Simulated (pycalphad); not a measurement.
Computed with pycalphad from the COST 507 light-alloy database (1999), at 1 atm. These are 1990s assessments: newer ones move some temperatures and phases. Amounts are mole fractions of atoms. Diffusion is slow at the low end, where real alloys seldom reach equilibrium.

Q: Give the equilibrium state of Mg-0.29Al-0.78Cu (at.%) at 117 °C.

A: 
```
T = 390.00 K, P = 101325 Pa, N = 1 mol of atoms
G = -13365 J/mol, H = 2058 J/mol, S = 39.55 J/(mol K)  (SER reference)
chemical potentials (J/mol): Mg -13067, Al -40334, Cu -41141
phase             fraction      x(Mg)      x(Al)      x(Cu)
HCP_A3              0.9813     1.0000   8.77e-06   2.07e-07
LAVES_C15           0.0133     0.3334     0.2168     0.4498
CUMG2               0.0054     0.6667       none     0.3333
```

Q: Give the equilibrium state of Mg-0.29Al-0.78Cu (at.%) at 637 °C.

A: LIQUID, fraction 0.603, with 0.41 Al, 1.3 Cu at.%; HCP_A3, fraction 0.397, with 0.11 Al, 0.01 Cu at.%.

Database names, with the compositions (at.%) that they take in these runs: LAVES_C15: Cu 45-47 Mg 33 Al 19-22; CUMG2: Mg 67 Cu 33. HCP_A3 is hcp. An entry "none" or "no" means that the model of the phase leaves that element out.
